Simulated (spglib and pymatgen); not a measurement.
K₃GaF₆: one structure

```cif
data_F24Ga4K12
_chemical_formula_sum 'K12 Ga4 F24'
_space_group_name_H-M_alt 'Fm-3m'
_space_group_IT_number 225
_space_group_name_Hall '-F 4 2 3'
_cell_length_a 8.69808
_cell_length_b 8.69808
_cell_length_c 8.69808
_cell_angle_alpha 90.000
_cell_angle_beta 90.000
_cell_angle_gamma 90.000
loop_
_atom_site_label
_atom_site_type_symbol
_atom_site_symmetry_multiplicity
_atom_site_Wyckoff_symbol
_atom_site_fract_x
_atom_site_fract_y
_atom_site_fract_z
_atom_site_occupancy
K1 K 8 c 0.25000 0.25000 0.25000 1
K2 K 4 b 0.50000 0.50000 0.50000 1
Ga1 Ga 4 a 0.00000 0.00000 0.00000 1
F1 F 24 e 0.00000 0.00000 0.21786 1
```

Q: Treat the ions as point charges K +1, Ga +3, F -1: what are the Madelung potentials and the lattice sum per formula unit?

A: Ewald energy -96.42 eV per K3GaF6 (-9303 kJ/mol). Potentials: K (8c) -8.83 V, K (4b) -11.37 V, Ga (4a) -31.04 V, F (24e) 11.78 V (zero of potential: the cell average). This is the point-charge term alone, without repulsion, polarisation or covalency.

Structure: Materials Project mp-1111080, relaxed with DFT. By spglib and pymatgen, symprec 0.01 Å.
